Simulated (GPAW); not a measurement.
# N K-edge XANES of wurtzite (GaN)₁₋ₓ(InN)ₓ at x = 0.125, part 2 of 3

Aim: the N K edge in wurtzite (GaN)₁₋ₓ(InN)ₓ at x = 0.125, one member of a composition series.

GPAW 26.7.0; X-ray absorption from dipole matrix elements to empty bands, plane-wave PAW PBE.

So far. Step 3 (The field without a hole): The mesh shows a gap of 1.45 eV. The excited electron is kept all the same, so that all members of the series, with or without a gap, are treated alike.

**5. Spectrum with XCH, N atom 2**

The holes are 5.2 Å apart. In GPAW the data set carries the hole's charge, so charge=0 means a charged cell and charge=-1 a neutral one. The excited electron is kept in the cell, where it fills the lowest empty states and screens the hole. After the field has converged, empty bands are computed with the density fixed and the dipole matrix elements are summed.

The absorber has 4 Ga at 1.97 Å (tetrahedral).

The input, xas.py:

```python
import numpy as np
from ase import Atoms
from ase.parallel import parprint, paropen
from gpaw import GPAW, PW, FermiDirac, Mixer, MixerDif, setup_paths
from gpaw.test import gen
setup_paths.insert(0, '.')
gen('N', name='fch1s', xcname='PBE', corehole=(1, 0, 1), write_xml=True)
from gpaw.mpi import world
world.barrier()

atoms = Atoms('GaNGaNGaNGaNGaNGaNGaNInN',
    cell=[[6.467, 0, 0],
     [0, 5.600586, 0],
     [0, 0, 5.24975]],
    scaled_positions=[[0.0042553, 0.0030428, 0.0001471],
     [0.0018839, 0.3344439, 0.1258899],
     [0.0063588, 0.3345531, 0.5008239],
     [0.0159742, 0.0104707, 0.6292186],
     [0.2499647, 0.5012803, 0.000034],
     [0.2493852, 0.8314773, 0.125829],
     [0.2503676, 0.8344866, 0.4997877],
     [0.2508838, 0.5062359, 0.6254013],
     [0.4944624, 0.0028737, 0.9999169],
     [0.4978912, 0.3342316, 0.1256591],
     [0.4951199, 0.3342831, 0.5005617],
     [0.484948, 0.0102617, 0.628908],
     [0.7498735, 0.4928758, 0.9999364],
     [0.7493221, 0.8331387, 0.0947136],
     [0.7505228, 0.8334665, 0.5013701],
     [0.7506009, 0.4756669, 0.6275553]],
    pbc=True)
atoms.calc = calc = GPAW(legacy_gpaw=True, mode=PW(500, force_complex_dtype=True), xc='PBE', setups={1: 'fch1s'},
    kpts={'size': (3, 3, 3), 'gamma': True}, occupations=FermiDirac(0.04),
    charge=-1, mixer=Mixer(0.1, 5, 50), maxiter=150,
    convergence={'density': 0.0001, 'eigenstates': 1e-6}, txt='scf.txt')
energy = atoms.get_potential_energy() + calc.get_reference_energy()
ef = calc.get_fermi_level()
out = dict(energy=energy, fermi=ef, forces=atoms.get_forces().tolist())
parprint(f'all-electron energy {energy:.4f} eV, Fermi level {ef:.4f} eV')
ev = np.array([[calc.get_eigenvalues(k, s) for k in range(len(calc.get_ibz_k_points()))] for s in range(calc.get_number_of_spins())])
out['homo'], out['lumo'], out['counts'] = ev[ev < ef].max(), ev[ev > ef].min(), sorted(set((ev < ef).sum((0, 2)).tolist()))
out['filled'] = (ev[:, 0] < ef).sum(1).tolist()

from ase.units import Ha
from gpaw.xas import dipole_matrix_elements
nb = int(calc.get_number_of_electrons() / 2) + 99
top, nb = nb, nb + 8 + nb // 12
nscf = calc.fixed_density(kpts={'size': (4, 4, 4), 'gamma': True}, nbands=nb,
    convergence={'bands': top, 'eigenstates': 5e-3}, maxiter=60, txt='nscf.txt')
cell = atoms.cell.array
ops = [cell.T @ U.T @ np.linalg.inv(cell.T) for U in nscf.wfs.kd.symmetry.op_scc]
filled = [37]  # bands filled in the ground state, by spin
E = np.arange(-6, 30, 0.1)
fwhm = np.interp(E, [4, 25], [0.9, 3.5])
Y, X, zero, highest = 0, 0, 1e9, 1e9
for spin in range(nscf.get_number_of_spins()):
    wfs = nscf.wfs
    mine = wfs.bd.get_slice()  # this rank's bands
    A = dipole_matrix_elements(wfs.setups[1])
    eps = np.zeros((wfs.kd.nibzkpts, nb))
    d = np.zeros((3, A.shape[1], wfs.kd.nibzkpts, nb), complex)
    for kpt in wfs.kpt_u:
        if kpt.s == spin and 1 in kpt.P_ani:
            eps[kpt.k, mine] = kpt.eps_n * Ha
            d[:, :, kpt.k, mine] = (kpt.weight * wfs.nspins / 2) ** 0.5 * np.inner(A, kpt.P_ani[1])
    world.sum(eps)
    world.sum(d)
    T = np.einsum('amkn,bmkn->abkn', d, d.conj()).real
    T = sum(np.einsum('ai,ijkn,bj->abkn', R, T, R) for R in ops) / len(ops)
    empty = np.ones_like(eps, bool) & (np.arange(nb) >= filled[spin])
    zero, highest = min(zero, eps[empty].min()), min(highest, eps[:, top - 1].min())
    lines = [(eps, T, empty)] if spin == 0 else lines + [(eps, T, empty)]
for eps, T, empty in lines:
    f = np.einsum('aakn->akn', T).reshape(3, -1)
    x = eps.ravel() - zero
    w = np.interp(x, E, fwhm) / 2.35482
    g = np.exp(-0.5 * ((E[:, None] - x) / w) ** 2) / (w * (2 * np.pi) ** 0.5)
    Y = Y + (f * empty.ravel()) @ g.T
    X = X + (f * ~empty.ravel()) @ g.T
out.update(E=E.round(2).tolist(), xas=Y.tolist(), xes=X.tolist(), zero=zero, valid=highest - zero, nk=len(eps), nb=nb)
for i in range(0, len(E), 10):
    parprint(f'{E[i]:7.2f}', *(f'{v:10.3e}' for v in Y[:, i]))
import json
with paropen('out.json', 'w') as f:
    json.dump(out, f)
```

The run is started by

```sh
$ OMP_NUM_THREADS=1 mpirun -n 4 gpaw python xas.py
```

Numbers of over 12 decimals in the logs are rounded to 6 here.

Output:

```text
Input parameters:
  charge: -1
  convergence: {density: 0.0001,
                eigenstates: 1e-06}
  kpts: {gamma: True,
         size: (3, 3, 3)}
  maxiter: 150
  mixer: {backend: pulay,
          beta: 0.1,
          method: separate,
          nmaxold: 5,
          weight: 50}
  mode: {ecut: 500.0,
         force_complex_dtype: True,
         name: pw}
  occupations: {fixmagmom: False,
                name: fermi-dirac,
                width: 0.04}
  setups: {1: fch1s}
  xc: PBE

Initialize ...

[... PAW data sets ...]

Reference energy: -541601.633778  # eV

Spin-paired calculation

[... convergence settings ...]
Symmetries present (total): 1
  [... symmetry matrices ...]

27 k-points: 3 x 3 x 3 Monkhorst-Pack grid
14 k-points in the irreducible part of the Brillouin zone
       k-points in crystal coordinates                weights
   0:     0.00000000    0.00000000    0.00000000          1/27
   1:     0.00000000    0.00000000    0.33333333          2/27
   2:     0.00000000    0.33333333   -0.33333333          2/27
   3:     0.00000000    0.33333333    0.00000000          2/27
   4:     0.00000000    0.33333333    0.33333333          2/27
   5:     0.33333333   -0.33333333   -0.33333333          2/27
   6:     0.33333333   -0.33333333    0.00000000          2/27
   7:     0.33333333   -0.33333333    0.33333333          2/27
   8:     0.33333333    0.00000000   -0.33333333          2/27
   9:     0.33333333    0.00000000    0.00000000          2/27
          ...
  13:     0.33333333    0.33333333    0.33333333          2/27

Wave functions: Plane wave expansion
  Cutoff energy: 500.000 eV
  Number of coefficients (min, max): 4802, 4854
  Pulay-stress correction: 0.000000 eV/Ang^3 (de/decut=0.000000)
  Using FFTW library
  Wavefunction extrapolation:
    Improved wavefunction reuse through dual PAW basis

Occupation numbers: Fermi-Dirac:
  width: 0.0400  # eV

Eigensolver
   Davidson(niter=2)

Densities:
  Coarse grid: 35*30*28 grid
  Fine grid: 70*60*56 grid
  Total Charge: 0.000000

Density mixing:
  Method: separate
  Backend: pulay
  Linear mixing parameter: 0.1
  old densities: 5
  Width of damping distribution: 1.1
  Damping of long wavelength oscillations: 50

[... Hamiltonian set-up ...]
Number of atoms: 16
Number of atomic orbitals: 69
Number of bands in calculation: 49
Number of valence electrons: 75
Bands to converge: occupied

... initialized

Initializing position-dependent things.

Density initialized from atomic densities
Creating initial wave functions:
  49 bands from LCAO basis set

Positions:
   0 Ga     0.027519    0.017041    0.000772    ( 0.0000,  0.0000,  0.0000)
   1 N      0.012183    1.873082    0.660891    ( 0.0000,  0.0000,  0.0000)
   2 Ga     0.041122    1.873693    2.629200    ( 0.0000,  0.0000,  0.0000)
   3 N      0.103305    0.058642    3.303240    ( 0.0000,  0.0000,  0.0000)
   4 Ga     1.616522    2.807463    0.000178    ( 0.0000,  0.0000,  0.0000)
   5 N      1.612774    4.656760    0.660571    ( 0.0000,  0.0000,  0.0000)
   6 Ga     1.619127    4.673614    2.623760    ( 0.0000,  0.0000,  0.0000)
[...]
13 N      4.845866    4.666065    0.497223    ( 0.0000,  0.0000,  0.0000)
  14 In     4.853631    4.667901    2.632068    ( 0.0000,  0.0000,  0.0000)
  15 N      4.854136    2.664013    3.294508    ( 0.0000,  0.0000,  0.0000)

Unit cell:
           periodic     x           y           z      points  spacing
  1. axis:    yes    6.467000    0.000000    0.000000    35     0.1848
  2. axis:    yes    0.000000    5.600586    0.000000    30     0.1867
  3. axis:    yes    0.000000    0.000000    5.249750    28     0.1875

  Lengths:   6.467000   5.600586   5.249750
  Angles:   90.000000  90.000000  90.000000

Effective grid spacing dv^(1/3) = 0.1863

iter:   1  -123.562494
iter:   2  -114.717318   -1.04  -0.66
iter:   3  -104.944884   -0.28  -0.75
iter:   4  -104.845712   -1.81  -1.16
iter:   5  -105.115396   -1.65  -1.22
iter:   6  -104.875086   -1.27  -1.59
iter:   7  -104.638479   -1.82  -1.69
iter:   8  -104.625302   -3.31  -2.34
iter:   9  -104.625578c  -3.79  -2.51
iter:  10  -104.622959c  -3.83  -2.51
iter:  11  -104.623258c  -3.89  -2.94
iter:  12  -104.622651c  -4.67  -3.03
iter:  13  -104.622643c  -5.36  -3.41
iter:  14  -104.622641c  -5.64  -3.47
iter:  15  -104.622626c  -6.14c -3.73
iter:  16  -104.622624c  -6.95c -3.90
iter:  17  -104.622624c  -7.23c -4.06c

Converged after 17 iterations.

Dipole moment: (-9.029285, -2.080293, -6.918963) |e|*Ang

Energy contributions relative to reference atoms: (reference = -541601.633778)

Kinetic:       +254.344931
Potential:     -221.696762
External:        +0.000000
XC:            -137.193222
Entropy (-ST):   -0.016201
Local:           -0.069471
SIC:             +0.000000
--------------------------
Free energy:   -104.630725
Extrapolated:  -104.622624

Showing only first 2 kpts
 Kpt  Band  Eigenvalues  Occupancy
  0    35      6.47127    2.00000
  0    36      6.61303    2.00000
  0    37      7.69135    2.00000
  0    38     10.30517    0.00075

  1    35      6.29472    2.00000
  1    36      6.41846    2.00000
  1    37      9.36002    2.00000
[...]
Fermi level: 9.98988

No gap
No difference between direct/indirect transitions

Forces in eV/Ang:
  0 Ga   -0.03583   -1.23089   -0.35220
  1 N     0.05457   -0.07064    0.09728
  2 Ga   -0.04939    0.04343    1.11888
  3 N     0.04588    0.43271   -0.00372
  4 Ga    1.06427    0.60012   -0.33949
  5 N    -0.27607    0.04996    0.01554
  6 Ga    0.16458    0.05165    0.04219
[...]
13 N     0.29845    0.05264   -0.09150
 14 In   -0.14608   -0.00075   -0.06150
 15 N     0.32449   -0.25336    0.04195
Scalar-relativistic atomic PBE calculation for N (Nitrogen, Z=7)
Core hole in 1s state (1s occupation: 1.0)
300 radial gridpoints.
|------------------------------------------------|
|------------------------------------------------|
[... the atom generator's iteration count ...]

Energy contributions:
-------------------------
Kinetic:      +38.893141
XC:            -4.740592
Potential:    -73.160590
-------------------------
Total:        -39.008042

state      eigenvalue         ekin         rmax
-----------------------------------------------
1s^1.0 :   -16.784323    23.680985        0.144
2s^2.0 :    -1.344151     3.188451        0.910
2p^3.0 :    -0.921356     2.945085        0.787
-----------------------------------------------
(units: Bohr and Hartree)

Generating PAW setup
Kinetic energy of the core from tauc = 23.696066
Cutoffs:
rc(s)=1.140
rc(p)=1.000
rc(d)=1.090
rc(vbar)=1.120
rc(comp)=1.090
rc(nct)=1.140

Kinetic energy of the core states: 23.680985
Charge: 1.0
Core electrons: 1.0
Valence electrons: 5.0
Pseudo-core charge: 0.003697
Shape function alpha=8.417
Pseudo-electron charge 4.916039
state    eigenvalue         norm
--------------------------------
2s(2) :    -1.344151     1.101188
*s    :    -0.344151
2p(3) :    -0.921356     0.903322
*p    :     0.078644
*d    :     0.000000
--------------------------------

Diagonalizing with gridspacing h=0.050

state   all-electron     PAW
-------------------------------
2s:      -1.344151    -1.345632
2p:      -0.921356    -0.925433
*d:                   -0.065555
*f:                   -0.013847
-------------------------------
all-electron energy -541706.2564 eV, Fermi level 9.9899 eV
[...]
27.00  8.736e-05  8.133e-05  8.007e-05
  28.00  8.569e-05  7.939e-05  6.753e-05
  29.00  7.698e-05  7.319e-05  5.533e-05
```

Run time: 2.4 min. Hardware: 4 MPI ranks of Arm Neoverse V1, shared host; peak memory 0.49 GiB.

The N K spectrum, N atom 2, excited-electron core hole (neutral cell) (energy from the bottom of the conduction band, which holds the excited electron; intensity scaled to a mean of 1 over the first 20 eV):

```csv
E (eV),isotropic,ε ∥ x,ε ∥ y,ε ∥ z
-2.0,0.00,0.00,0.00,0.00
-1.5,0.00,0.00,0.00,0.00
-1.0,0.00,0.00,0.00,0.00
-0.5,0.00,0.00,0.00,0.00
0.0,0.00,0.00,0.00,0.00
0.5,0.02,0.04,0.02,0.01
1.0,0.07,0.09,0.08,0.05
1.5,0.17,0.19,0.17,0.15
2.0,0.34,0.42,0.32,0.27
2.5,0.75,0.91,0.78,0.57
3.0,1.46,1.52,1.39,1.46
3.5,1.96,1.98,1.79,2.12
4.0,2.35,2.13,2.36,2.54
4.5,2.69,2.51,2.73,2.82
5.0,2.96,2.90,3.45,2.54
5.5,3.21,3.37,3.72,2.54
6.0,2.72,3.07,2.68,2.43
6.5,2.00,2.22,1.70,2.09
7.0,1.48,1.46,1.20,1.76
7.5,1.29,1.08,1.00,1.81
8.0,1.31,1.02,0.99,1.91
8.5,1.15,0.98,0.96,1.52
9.0,0.90,0.84,0.89,0.98
9.5,0.78,0.76,0.89,0.69
10.0,0.79,0.82,0.97,0.58
10.5,0.85,0.96,1.05,0.53
11.0,0.88,1.05,1.07,0.52
11.5,0.85,1.03,0.98,0.53
12.0,0.75,0.89,0.80,0.56
12.5,0.62,0.69,0.59,0.59
13.0,0.50,0.49,0.43,0.59
13.5,0.41,0.36,0.33,0.55
14.0,0.35,0.27,0.28,0.49
14.5,0.32,0.24,0.27,0.46
15.0,0.34,0.25,0.29,0.47
15.5,0.38,0.30,0.34,0.48
16.0,0.42,0.37,0.40,0.51
16.5,0.47,0.42,0.45,0.54
17.0,0.51,0.47,0.49,0.59
17.5,0.56,0.52,0.53,0.65
18.0,0.62,0.58,0.58,0.71
18.5,0.69,0.66,0.65,0.75
19.0,0.74,0.74,0.72,0.77
19.5,0.79,0.82,0.79,0.77
20.0,0.83,0.89,0.86,0.75
20.5,0.88,0.95,0.94,0.76
21.0,0.94,1.01,1.02,0.79
21.5,1.00,1.06,1.09,0.86
22.0,1.04,1.08,1.12,0.93
22.5,1.05,1.06,1.10,0.98
23.0,1.02,1.00,1.04,1.01
23.5,0.96,0.92,0.95,1.00
24.0,0.89,0.83,0.86,0.96
24.5,0.82,0.76,0.78,0.90
25.0,0.76,0.72,0.73,0.84
25.5,0.73,0.70,0.69,0.79
```

Main maxima below 24 eV (height): 5.4 eV (3.21), 11.0 eV (0.88) and 22.3 eV (1.05). A K edge sees empty p states on the absorber.

The total-energy difference is 406.34 eV. One term is added: -7.82 eV, since the hole is spin-paired here and a spin-polarised one costs that much less in the free atom (computed apart). The photon energy is then 398.52 eV. The functional leaves an error of a few eV in such absolute values.

**6. Cell without a hole, the energy reference**

The absorbing element, whose data set is made anew, changes for the next run, so it gets a reference energy of its own.

The input, scf.py:

```python
import numpy as np
from ase import Atoms
from ase.parallel import parprint, paropen
from gpaw import GPAW, PW, FermiDirac, Mixer, MixerDif, setup_paths
from gpaw.test import gen
setup_paths.insert(0, '.')
gen('Ga', name='nch1s', xcname='PBE', corehole=(1, 0, 0), write_xml=True)
from gpaw.mpi import world
world.barrier()

atoms = Atoms('GaNGaNGaNGaNGaNGaNGaNInN',
    cell=[[6.467, 0, 0],
     [0, 5.600586, 0],
     [0, 0, 5.24975]],
    scaled_positions=[[0.0042553, 0.0030428, 0.0001471],
     [0.0018839, 0.3344439, 0.1258899],
     [0.0063588, 0.3345531, 0.5008239],
     [0.0159742, 0.0104707, 0.6292186],
     [0.2499647, 0.5012803, 0.000034],
     [0.2493852, 0.8314773, 0.125829],
     [0.2503676, 0.8344866, 0.4997877],
     [0.2508838, 0.5062359, 0.6254013],
     [0.4944624, 0.0028737, 0.9999169],
     [0.4978912, 0.3342316, 0.1256591],
     [0.4951199, 0.3342831, 0.5005617],
     [0.484948, 0.0102617, 0.628908],
     [0.7498735, 0.4928758, 0.9999364],
     [0.7493221, 0.8331387, 0.0947136],
     [0.7505228, 0.8334665, 0.5013701],
     [0.7506009, 0.4756669, 0.6275553]],
    pbc=True)
atoms.calc = calc = GPAW(legacy_gpaw=True, mode=PW(500, force_complex_dtype=True), xc='PBE', setups={0: 'nch1s'},
    kpts={'size': (3, 3, 3), 'gamma': True}, occupations=FermiDirac(0.02),
    charge=0, mixer=Mixer(0.1, 5, 50), maxiter=150,
    convergence={'density': 0.0001, 'eigenstates': 1e-6}, txt='scf.txt')
energy = atoms.get_potential_energy() + calc.get_reference_energy()
ef = calc.get_fermi_level()
out = dict(energy=energy, fermi=ef, forces=atoms.get_forces().tolist())
parprint(f'all-electron energy {energy:.4f} eV, Fermi level {ef:.4f} eV')
ev = np.array([[calc.get_eigenvalues(k, s) for k in range(len(calc.get_ibz_k_points()))] for s in range(calc.get_number_of_spins())])
out['homo'], out['lumo'], out['counts'] = ev[ev < ef].max(), ev[ev > ef].min(), sorted(set((ev < ef).sum((0, 2)).tolist()))
out['filled'] = (ev[:, 0] < ef).sum(1).tolist()
import json
with paropen('out.json', 'w') as f:
    json.dump(out, f)
```

The run is started by

```sh
$ OMP_NUM_THREADS=1 mpirun -n 4 gpaw python scf.py
```

Output:

```text
Input parameters:
  convergence: {density: 0.0001,
                eigenstates: 1e-06}
  kpts: {gamma: True,
         size: (3, 3, 3)}
  maxiter: 150
  mixer: {backend: pulay,
          beta: 0.1,
          method: separate,
          nmaxold: 5,
          weight: 50}
  mode: {ecut: 500.0,
         force_complex_dtype: True,
         name: pw}
  occupations: {fixmagmom: False,
                name: fermi-dirac,
[...]
4s(2) :    -0.328732     1.135119
*s    :     0.671268
4p(1) :    -0.094810     1.011555
*p    :     0.905190
*d    :     0.000000
--------------------------------

Diagonalizing with gridspacing h=0.050

state   all-electron     PAW
-------------------------------
4s:      -0.328732    -0.328886
4p:      -0.094810    -0.094897
*d:                    0.028969
*f:                    0.063419
-------------------------------
all-electron energy -542112.5988 eV, Fermi level 7.4395 eV
[key lines of the parts left out:]
Converged after 14 iterations.
Dipole moment: (-8.851130, -1.961359, -6.888867) |e|*Ang
Free energy:    -90.705669
Fermi level: 7.43947
```

Elapsed: 28 s, on 4 MPI ranks; peak memory 0.28 GiB; 1.9 min of CPU time.

Reference energy: -542112.599 eV with the cores included.

[end of part 2 of 3]

[Banner, clock and machine lines of the logs are left out without a mark of their own.]

[Logs are printed without paths, hosts, clocks, repeated set-up lines and the standing remarks that a program may print on its own settings, such as how far it seeks lower states.]

[Hosts, paths, dates, database ids (printed as entryN), source tags and the programs' standing remarks are cut or masked in the printed files.]

[Lists of maxima count a maximum above −3 eV only where it reaches 4 % of the highest in the window and stands out from its surroundings by 2 % of it (1.5 % where it reaches 55 %); shoulders and weaker maxima are passed over, and of the rest the first, up to two pre-edge ones and the few strongest are named.]
